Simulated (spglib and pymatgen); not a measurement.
## ErMn2: one structure

A powder of ErMn2 is cubic.

Simulated powder pattern, Cu Kα1, λ = 1.54056 Å (kinematic, ideal powder, no thermal factors, no anomalous dispersion; the 18 strongest lines at most, above 1 %, up to 2θ = 90°):

```json
[
 {"2θ (°)": "21.42", "I/Imax (%)": "21"},
 {"2θ (°)": "35.33", "I/Imax (%)": "73"},
 {"2θ (°)": "41.69", "I/Imax (%)": "100"},
 {"2θ (°)": "43.64", "I/Imax (%)": "12"},
 {"2θ (°)": "50.83", "I/Imax (%)": "1.8"},
 {"2θ (°)": "55.77", "I/Imax (%)": "6.2"},
 {"2θ (°)": "63.42", "I/Imax (%)": "27"},
 {"2θ (°)": "67.77", "I/Imax (%)": "30"},
 {"2θ (°)": "74.74", "I/Imax (%)": "21"},
 {"2θ (°)": "78.81", "I/Imax (%)": "5.0"},
 {"2θ (°)": "85.47", "I/Imax (%)": "12"},
 {"2θ (°)": "89.43", "I/Imax (%)": "11"}
]
```

Task: What lattice and cell parameters give these lines?

Result: With 1/d² = (h² + k² + l²)/a², the values of sin²θ stand in the ratios 3 : 8 : 11 : 12 : 16 : 19 : 24 : 27 : 32 : 35 : 40 : 43. Centring F, a = 7.1790 Å, b = 7.1790 Å, c = 7.1790 Å, α = 90.00°, β = 90.00°, γ = 90.00°. Lines: 21.42° (111), 35.33° (220), 41.69° (311), 43.64° (222), 50.83° (400), 55.77° (331), 63.42° (422), 67.77° (511)+(333), 74.74° (440), 78.81° (531), 85.47° (620), 89.43° (533). The structure behind the pattern has space group Fd-3m, origin choice 1 (No. 227); the lines alone need not fix it.

Coordinates from mp-571090 of the Materials Project (computed, not measured). Analysis: spglib and pymatgen, 0.01 Å.
